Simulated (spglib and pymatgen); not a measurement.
## Lu$_{2}$Te$_{4}$O$_{11}$: a form to analyse

Space group C2/c (No. 15); a = 12.214 Å, b = 5.038 Å, c = 15.913 Å, α = γ = 90.00°, β = 105.82°

```json
[
 {"atom": "Lu", "site": "8f", "symmetry": "1", "x": "0.1195", "y": "0.2496", "z": "0.5361"},
 {"atom": "Te", "site": "8f", "symmetry": "1", "x": "0.3738", "y": "0.2181", "z": "0.1256"},
 {"atom": "Te", "site": "8f", "symmetry": "1", "x": "0.1229", "y": "0.2825", "z": "0.1976"},
 {"atom": "O", "site": "8f", "symmetry": "1", "x": "0.2462", "y": "0.4383", "z": "0.1259"},
 {"atom": "O", "site": "8f", "symmetry": "1", "x": "0.2924", "y": "0.0489", "z": "0.5519"},
 {"atom": "O", "site": "8f", "symmetry": "1", "x": "0.4302", "y": "0.3975", "z": "0.0434"},
 {"atom": "O", "site": "8f", "symmetry": "1", "x": "0.0236", "y": "0.4258", "z": "0.0933"},
 {"atom": "O", "site": "8f", "symmetry": "1", "x": "0.1469", "y": "0.0591", "z": "0.6647"},
 {"atom": "O", "site": "4e", "symmetry": "2", "x": "0.0000", "y": "0.1505", "z": "0.2500"}
]
```

Primitive lattice vectors (Å):
```
 6.1071  -2.5190   0.0000
 6.1071   2.5190   0.0000
-4.3382   0.0000  15.3104
```

Q: Compute the reciprocal basis b1, b2, b3 (a_i·b_j = 2π δ_ij).

A: rows in 1/Å:
```
 0.5144  -1.2471   0.1458
 0.5144   1.2471   0.1458
 0.0000   0.0000   0.4104
```

Zone volume 0.5266 Å⁻³.

Q: How many irreducible k-points remain of a Γ-centred 10×10×3 mesh, with time reversal?

A: 86 of 300.

Coordinates from mp-542676 of the Materials Project (computed, not measured). Analysis: spglib and pymatgen, 0.01 Å.
